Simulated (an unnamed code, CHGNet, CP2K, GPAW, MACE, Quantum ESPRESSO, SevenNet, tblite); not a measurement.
## tblite on the unslipped end of a generalised stacking fault on (111) (glide set) of a Ge-Si solid solution (72 atoms): settings against a plane-wave reference

How near does tblite come to plane waves for the unslipped end of a generalised stacking fault on (111) (glide set) of a Ge-Si solid solution (72 atoms)?

Program: tblite 0.8.0. Level of theory: the method is named at each step. Results are calculated unless marked as measured.

## (1) The starting structure

The cell holds 72 atoms: 51 Ge and 21 Si. Its edges and angles: a = 6.849 Å, b = 11.862 Å, c = 19.571 Å, α = 90.0°, β = 90.0°, γ = 90.0°. Diamond-structure Ge lattice (a = 5.5919 Å, the value set for the mixture), cell with z along [111], 1 x 3 x 2 periods; the third cell vector is tilted by 0.000 of 1/2[11-2] and lengthened by 0.2 Å, so the stacking has no slip (glide set); displaced by a Gaussian of 0.01 Å; 21 of 72 Ge sites given to Si at random (lattice constant by Vegard's rule between Ge and Si). Then every atom was moved at random, 0.03 Å r.m.s. a Cartesian component. The structure's axis is c.

The yardstick, on the same geometry:

| Quantity | Value |
| --- | --- |
| method | Kohn-Sham DFT, PBE, PAW, plane waves (unnamed code); cutoff 420 eV, Γ point, fermi-dirac smearing of 0.05 eV; PAW set soft_2 |
| r.m.s. force component | 0.6135 eV/Å |
| longest force | 1.953 eV/Å |
| pressure | 1.89 GPa |
| spacing of highest filled and lowest empty level | 0.2565 eV |
| SCF cycles | 8 |
| time | 29 s on 4 threads of Arm Neoverse V1, shared host |
| CPU time | 1.9 min |

## (2) GFN1-xTB

Method: GFN1-xTB tight binding, diagonalisation.

run.py

```python
import numpy as np
from ase.io import read
from tblite.ase import TBLite

atoms = read("structure.xyz")
atoms.calc = TBLite(method="GFN1-xTB", electronic_temperature=580, accuracy=1.0, max_iterations=250, mixer_damping=0.1, verbosity=1)
energy = atoms.get_potential_energy()
forces = atoms.get_forces()
print(f"energy {energy:.6f} eV")
print("forces (eV/A)")
for i, (a, f) in enumerate(zip(atoms, forces)):
    print(f"{i:4d} {a.symbol:2s} {f[0]:10.5f} {f[1]:10.5f} {f[2]:10.5f}")
stress = -atoms.get_stress(voigt=False) * 160.21766
print("stress (GPa, compression positive)")
for row in stress:
    print(" ".join(f"{x:10.4f}" for x in row))
print("charges (e)")
print(np.array2string(atoms.get_charges(), precision=4, suppress_small=True, max_line_width=110, threshold=100000))
```

structure.xyz

```xyz
72
Lattice="6.84865 0.00000 0.00000 0.00000 11.86221 0.00000 0.00000 0.00000 19.57091" Properties=species:S:1:pos:R:3 pbc="T T T"
Ge 3.42686 2.01681 0.43761
Ge 3.41446 2.00922 2.85637
Ge 5.73835 1.93745 3.63373
Si 5.68287 1.94517 5.98459
Si 6.83173 11.85972 0.35071
Ge 0.00493 0.01222 2.75695
Si 2.27978 11.79566 3.61299
Ge 2.27341 0.05670 6.01277
Ge 4.51182 0.04591 6.89659
Si 4.53340 0.00391 9.31399
Si 3.45316 5.94143 0.33956
Si 3.42919 5.93858 2.81547
Ge 5.68280 5.96551 3.66798
Ge 5.64657 5.96717 6.04976
Si 6.79016 3.97633 0.41901
Ge 6.83906 3.98309 2.84541
Ge 2.25711 3.91607 3.64410
Si 2.30354 3.93363 6.06542
Ge 4.64654 3.96933 6.89738
Si 4.53860 3.96210 9.24862
Ge 1.06599 1.95311 6.87800
Ge 1.11886 1.97399 9.28131
Si 3.40823 2.05631 10.10564
Si 3.42857 2.00222 12.48057
Ge 5.71760 1.95430 13.30646
Si 5.71643 1.94623 15.74421
Ge 0.02116 0.05077 10.09585
Ge 6.84577 0.00546 12.50894
Si 2.27909 11.86138 13.35754
Ge 2.32977 0.02728 15.73638
Ge 4.54367 0.06750 16.51981
Si 4.55401 0.01103 18.95560
Ge 3.40563 9.86509 0.41980
Si 3.45097 9.81479 2.84835
Ge 5.74472 9.87956 3.65389
Ge 5.70273 9.85453 6.06600
Ge 0.06493 7.93594 0.41236
Ge 0.01062 7.89335 2.80666
Ge 2.25499 7.86915 3.66544
Ge 2.30258 7.96203 6.04526
Ge 4.52552 7.86014 6.87017
Ge 4.58360 7.86002 9.33161
Ge 1.15907 5.99397 6.87624
Ge 1.09469 5.88401 9.26291
Ge 3.44220 5.92304 10.02833
Ge 3.40412 5.93099 12.45962
Ge 5.71390 5.94261 13.32544
Ge 5.70130 5.93846 15.73188
Si 6.83687 3.95581 10.09859
Si 0.01514 4.01678 12.52284
Ge 2.26683 3.96945 13.31742
Ge 2.21629 3.94478 15.72875
Ge 4.59743 3.92924 16.54720
Ge 4.59442 3.94181 18.92292
Ge 1.16811 1.98194 16.47694
Ge 1.11386 1.96403 19.04289
[... 12 atom lines left out ...]
Si 1.16989 5.95768 16.51687
Si 1.16187 5.92043 18.98652
Ge 1.12626 9.83875 16.57519
Si 1.10332 9.91693 18.96617
```

Launch:

```sh
$ OMP_NUM_THREADS=1 python run.py > output.txt
```

Log:

```text
------------------------------------------------------------
  cycle        total energy    energy error   density error
------------------------------------------------------------
      1     -115.0488426435  -1.1522012E+02   4.5600412E-01
      2     -123.6189931357  -8.5701505E+00   3.1690518E-01
      3     -124.3942915659  -7.7529843E-01   2.7812056E-01
      4     -118.9934666140   5.4008250E+00   2.6254437E-01
      5     -105.0951176517   1.3898349E+01   2.4156419E-01
      6     -124.3403633021  -1.9245246E+01   6.9802191E-02
      7     -124.6931540777  -3.5279078E-01   2.5540795E-02
      8     -124.7062555636  -1.3101486E-02   2.0838063E-02
      9     -124.7180588116  -1.1803248E-02   1.7907190E-02
     10     -124.7540610328  -3.6002221E-02   1.2134775E-02
     11     -124.7627143079  -8.6532751E-03   7.5009266E-03
     12     -124.7648347612  -2.1204533E-03   3.4939652E-03
     13     -124.7651845422  -3.4978094E-04   2.2070126E-03
     14     -124.7651828449   1.6973274E-06   1.8066355E-03
     15     -124.7652494993  -6.6654474E-05   1.4298888E-03
     16     -124.7653121146  -6.2615323E-05   1.0895785E-03
     17     -124.7653470389  -3.4924203E-05   5.9219807E-04
     18     -124.7653526305  -5.5916610E-06   3.8109360E-04
     19     -124.7653541793  -1.5487430E-06   3.0366243E-04
     20     -124.7653535764   6.0289253E-07   2.0486028E-04
     21     -124.7653532192   3.5719819E-07   1.4027806E-04
     22     -124.7653544880  -1.2688007E-06   7.2252190E-05
     23     -124.7653546220  -1.3402763E-07   5.4818171E-05
     24     -124.7653546130   8.9885361E-09   4.4369387E-05
     25     -124.7653546271  -1.4132084E-08   3.1912035E-05
     26     -124.7653546359  -8.7626688E-09   1.8782365E-05
------------------------------------------------------------
energy -3395.038227 eV
forces (eV/A)
   0 Ge   -0.17066   -0.39120   -0.54863
   1 Ge    0.40071   -1.03093   -0.32415
   2 Ge   -0.49528    0.43944    0.07298
   3 Si    0.06968    0.26438    0.40332
   4 Si   -0.49216   -0.28618   -0.69163
   5 Ge    0.57704   -0.42392   -0.45497
   6 Si    0.07255    0.10413   -0.21743
   7 Ge    0.14315   -0.27350   -0.57883
   8 Ge    0.15857   -0.36707    0.41000
   9 Si    0.22467    0.75277   -0.01455
  10 Si   -0.33886   -0.00408   -0.09093
  11 Si    0.01144   -0.42175   -0.78772
  12 Ge   -0.43879   -0.17399   -0.08947
  13 Ge    1.15004   -0.41269   -0.27999
  14 Si    0.35151    0.21397   -0.63504
  15 Ge    0.01959   -0.11045   -0.63183
  16 Ge    0.01183    0.95022    0.58786
  17 Si    0.24948    0.07199    0.04201
  18 Ge   -0.84779   -0.69156   -0.27851
  19 Si    0.95060   -0.40356    0.44676
  20 Ge   -0.07489    0.65529    0.02662
  21 Ge    0.67841    0.73683   -0.11921
  22 Si    0.06465   -0.53975    0.04471
  23 Si   -0.09530   -0.33821   -0.07977
[...]
64 Ge   -0.11597    0.17512    0.28469
  65 Ge   -0.12730    0.31220   -0.61033
  66 Ge    0.24991    0.55210    1.21675
  67 Si    0.04559    0.04308    0.44758
  68 Si   -0.80701   -0.42029    1.19860
  69 Si    0.17133   -0.13103    0.23463
  70 Ge    0.31355    0.43333    0.50267
  71 Si    0.38317    0.06152    0.79416
stress (GPa, compression positive)
    2.2484    -0.1044     0.0415
   -0.1044    12.0250     0.0614
    0.0415     0.0614     5.8985
charges (e)
[-0.0443 -0.0089 -0.0359  0.1652  0.1039 -0.0733  0.1247 -0.0387 -0.0905  0.1378  0.0474  0.1383 -0.0559
  0.0215  0.13   -0.0196 -0.0929  0.1666 -0.1493  0.1018 -0.0888 -0.0879  0.0468  0.0983 -0.1808  0.1672
 -0.0248 -0.0335  0.126  -0.0427 -0.0805  0.1394 -0.2732  0.1565 -0.0579  0.0004 -0.1471  0.0445 -0.0978
  0.0089 -0.0133  0.0077 -0.0703 -0.0412 -0.0525  0.0026 -0.0626 -0.0343  0.0919  0.1344 -0.0984 -0.0337
 -0.0253 -0.1085 -0.0181 -0.103  -0.0219 -0.0099 -0.0673 -0.0521 -0.0191  0.0221  0.0111 -0.0052 -0.0098
 -0.0367 -0.0452  0.1464  0.1282  0.0577 -0.026   0.1517]
```

Banners, paths, timers and routine set-up lines are dropped from the logs unmarked, and long logs keep their key lines alone; longer cuts are marked.

Numbers from this run, and their distance from the reference:

```yaml
r_m_s_force_component: 0.4986 eV/Å
r_m_s_difference_of_force_components: 221 meV/Å
longest_difference_of_force_vectors: 931.7 meV/Å
force_difference_over_r_m_s_force: 36.02 %
slope_of_forces_against_the_reference_s: 0.7654
correlation_of_force_components: 0.9418
pressure: 6.724 GPa
pressure_difference: 4.834 GPa
```

Length of the force difference by element (eV/Å):

```
element  atoms  mean  most
     Ge     51  0.34  0.93
     Si     21  0.33  0.64
```

A closer look about Ge55, which bears the longest force: 14 atoms, nearest first, numbered in the order of the input, with positions taken from that point.

```
atom      x      y      z  distance (Å)  bonds  Mulliken charge (e)     Fx     Fy  Fz (eV/Å)
Ge55   0.00   0.00   0.00          0.00      4                -0.02  -1.00  -0.43       1.30
Ge52   1.05   1.96  -0.75          2.35      4                -0.03   1.02   0.68      -0.32
Ge30   1.16  -1.95  -0.74          2.39      4                -0.04  -0.49  -0.68      -0.51
Si26  -2.30  -0.04  -0.73          2.41      4                 0.17   0.54   0.48      -0.60
Ge56  -0.05  -0.02   2.57          2.57      4                -0.10   0.18   0.37      -0.19
Si29   1.11  -1.98  -3.12          3.86      4                 0.13  -0.06   0.74      -0.28
Ge31   3.38  -1.91   0.04          3.88      4                -0.08   0.32  -0.61       1.07
Ge51   1.10   1.99  -3.16          3.89      4                -0.10  -0.07  -0.44       0.10
Ge25  -2.30  -0.03  -3.17          3.92      4                -0.18  -0.40   0.83       0.39
Ge53  -3.42   1.95   0.07          3.94      4                -0.03  -0.61  -0.05      -0.15
Ge53   3.43   1.95   0.07          3.94      4                -0.03  -0.61  -0.05      -0.15
Ge31  -3.47  -1.91   0.04          3.97      4                -0.08   0.32  -0.61       1.07
Si69   0.00   3.98   0.04          3.98      4                 0.13  -0.81  -0.42       1.20
Ge71  -0.04  -4.01   0.10          4.01      4                -0.03   0.31   0.43       0.50
```

Atoms are counted from 1 here, from 0 in the log.

Forces lie 36 % from the reference's.

## (3) What came out

| Item | Value |
| --- | --- |
| force difference from the reference | tblite GFN1-xTB, 36 % |

**Reading.** Tight binding differs by 36 % (tblite GFN1-xTB); it is another model, with fitted parameters of its own, and the xTB methods hold dispersion. Its pressure misses by +4.8 GPa. Periodic xTB results under one method name differ between programs and library versions. The reference's stress is far from hydrostatic: its diagonal is -3.8, 8.3, 1.2 GPa, compression counted positive. The host structure and its lattice constant were typed by rule, without a check against the phase diagram. The reference's pressure of 1.9 GPa belongs to a cell and atoms that aren't relaxed at this level. The electronic-structure runs sample only Γ, in a cell whose shortest periodic width is 7 Å.

[Also dropped from logs without a mark: logging warnings of Python, and SIESTA's first energy breakdown and zero terms.]

[Logs are printed without paths, hosts, clocks, repeated set-up lines and the standing remarks that a program may print on its own settings, such as how far it seeks lower states.]

[Hosts, paths, dates, database ids (printed as entryN), source tags and the programs' standing remarks are cut or masked in the printed files.]

[This study's Quantum ESPRESSO runs used version 7.5.]
